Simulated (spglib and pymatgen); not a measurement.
**Ce₇Rh₃: a form to analyse**

```
Ce7Rh3
1.0
    9.81417     0.00000     0.00000
   -4.90709     8.49932     0.00000
    0.00000     0.00000     6.13705
Ce Rh
14 6
Direct
  0.66667   0.33333   0.55845
  0.33333   0.66667   0.05845
  0.87160   0.74321   0.75432
  0.12839   0.87160   0.25432
  0.25679   0.12839   0.75432
  0.12840   0.25679   0.25432
  0.87161   0.12840   0.75432
  0.74321   0.87161   0.25432
  0.46146   0.92292   0.54211
  0.53854   0.46146   0.04211
  0.07708   0.53854   0.54211
  0.53854   0.07708   0.04211
  0.46146   0.53854   0.54211
  0.92292   0.46146   0.04211
  0.18596   0.37192   0.79798
  0.81404   0.18596   0.29798
  0.62808   0.81404   0.79798
  0.81404   0.62808   0.29798
  0.18596   0.81404   0.79798
  0.37192   0.18596   0.29798
```

### Question
Compute the reciprocal basis b1, b2, b3 (a_i·b_j = 2π δ_ij).

### Answer
rows in 1/Å:
```
0.6402  0.3696  0.0000
0.0000  0.7393  0.0000
0.0000  0.0000  1.0238
```

Zone volume 0.4846 Å⁻³.

### Question
Reduce the Γ-centred 4×4×6 Monkhorst–Pack mesh by symmetry and time reversal: how many points are left?

### Answer
16 of 96.

Structure: Materials Project mp-1106144, relaxed with DFT. By spglib and pymatgen, symprec 0.01 Å.
